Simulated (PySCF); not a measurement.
Gas-phase reaction: 3 GeH2Cl2 → 2 GeCl3 + GeH3 + 3 H

Energies from PySCF, thermal terms from the rigid-rotor harmonic-oscillator model, ideal gas at 1 bar. † marks an energy on the PBE0/def2-TZVP geometry and frequencies; other levels use their own. MP2 freezes the core. 6-31G* has spherical d functions here. Open shells (unrestricted): GeCl3 (multiplicity 2), GeH3 (multiplicity 2), H (multiplicity 2); the rest are closed-shell singlets. B3LYP is the form with VWN-RPA correlation. Ge: all electrons, no relativistic terms. GeCl3, GeH3: computed as isolated molecules; such fragments, hydroxides, amides, oligomers or adducts are transient or little studied in the gas. MP2 isn't extrapolated to the basis-set limit; its ΔH°(298 K) is 975.0 kJ in def2-SVP and 1014.2 kJ in def2-TZVPP. The harmonic model lacks anharmonicity and excited electronic states, which grow with temperature; levels with a mode under 35 cm⁻¹ are left out.

ΔH° and ΔS° at 298 K: B3LYP/6-31G* 981 kJ, 346 J/K; MP2/def2-TZVPP† 1014 kJ, 343 J/K; PBE0/def2-SVP† 982 kJ, 343 J/K; PBE0/def2-TZVP 982 kJ, 343 J/K; LDA/def2-TZVP† 1070 kJ, 343 J/K.

Q: With the heat capacities included, give log10 K (1 bar) at 500, 600, 800, 1800, 2000 K from B3LYP/6-31G*, MP2/def2-TZVPP†, PBE0/def2-SVP†, PBE0/def2-TZVP, LDA/def2-TZVP†.

A: 
| T (K) | B3LYP/6-31G* | MP2/def2-TZVPP† | PBE0/def2-SVP† | PBE0/def2-TZVP | LDA/def2-TZVP† |
|---|---|---|---|---|---|
| 500 | -84.2 | -87.7 | -84.3 | -84.3 | -93.6 |
| 600 | -66.9 | -69.9 | -67.1 | -67.1 | -74.8 |
| 800 | -45.3 | -47.6 | -45.4 | -45.4 | -51.2 |
| 1800 | -9.1 | -10.2 | -9.2 | -9.2 | -11.8 |
| 2000 | -6.2 | -7.2 | -6.3 | -6.3 | -8.6 |
